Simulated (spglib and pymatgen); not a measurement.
Total pair distribution g(r) of the ideal crystal, all pairs weighted alike, broadened by a Gaussian of σ = 0.08 Å:

```
r (Å) | g(r)
      2.5 |  0.00
      2.6 |  0.01
      2.7 | ## 0.24
      2.8 | ######### 1.22
      2.9 | ################## 2.50
      3.0 | ############### 2.11
      3.1 | ######### 1.31
      3.2 | #################### 2.78
      3.3 | ############################## 4.25
      3.4 | ###################### 3.14
      3.5 | ############# 1.88
      3.6 | ############ 1.75
      3.7 | ###### 0.92
      3.8 | ## 0.34
      3.9 | ## 0.26
      4.0 | # 0.15
      4.1 | # 0.14
      4.2 | ## 0.34
      4.3 | ### 0.40
      4.4 | ### 0.35
      4.5 | ### 0.39
      4.6 | #### 0.53
      4.7 | ##### 0.75
      4.8 | ##### 0.68
      4.9 | ###### 0.88
      5.0 | ###### 0.89
      5.1 | ##### 0.68
      5.2 | ##### 0.72
      5.3 | ##### 0.74
      5.4 | ###### 0.90
      5.5 | ########### 1.58
      5.6 | ############ 1.65
      5.7 | ######### 1.32
      5.8 | ########### 1.51
      5.9 | ############ 1.68
      6.0 | ############## 2.04
```

Task: Which structure gives this pair distribution?
A. Er5(In2Pd)2, Pbam (No. 55), a = 8.0963 Å, b = 18.2108 Å, c = 3.6044 Å, α = β = γ = 90.00°
B. Er4CdPd, F-43m (No. 216), a = b = c = 13.4947 Å, α = β = γ = 90.00°
C. Er4Ga12Pd, Im-3m (No. 229), a = b = c = 8.5056 Å, α = β = γ = 90.00°

Result: A, Er5(In2Pd)2, Pbam (No. 55), a = 8.0963 Å, b = 18.2108 Å, c = 3.6044 Å, α = β = γ = 90.00°

Other candidates: Er4Ga12Pd, DFT-relaxed, Materials Project mp-1181425; Er4CdPd, DFT-relaxed, Materials Project mp-1212944.

The structure is the DFT-relaxed one (GGA, GGA+U or r2SCAN) of Materials Project entry mp-1190725. Analysis: spglib and pymatgen, 0.01 Å.
